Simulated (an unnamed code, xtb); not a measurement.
Parents of the type formyl-X, proton added and the species left after one step. Isolated molecules, 0 K electronic values unless said otherwise. One relaxed conformer stands for each flexible species; it need not be the lowest. The site is fixed along the series; a substituent can offer a better one. Strings in code marks are SMILES.

Quantity: proton affinity at 298 K, in kcal/mol. The restricted reference of `C=CC=O` is unstable towards unrestricted orbitals. Thermal and zero-point terms are GFN2-xTB rigid-rotor harmonic values (xtb).

A: X = isocyano, proton added: `[O+](=C/[N+]#[C-])/[H]`
B: X = vinyl, proton added: `[H]/[O+]=C/C=C` (C–C–C–O torsion 180°)
C: X = borono, proton added: `[H]/[O+]=C\B(O)O`

Problem. Put the candidates in order of proton affinity at 298 K, lowest first, for frozen-core CCSD(T)/cc-pVTZ // TPSSh-D3(BJ)/def2-TZVP (unnamed code).

Solution. A (164.6 kcal/mol), C (175.9 kcal/mol), B (194.5 kcal/mol)
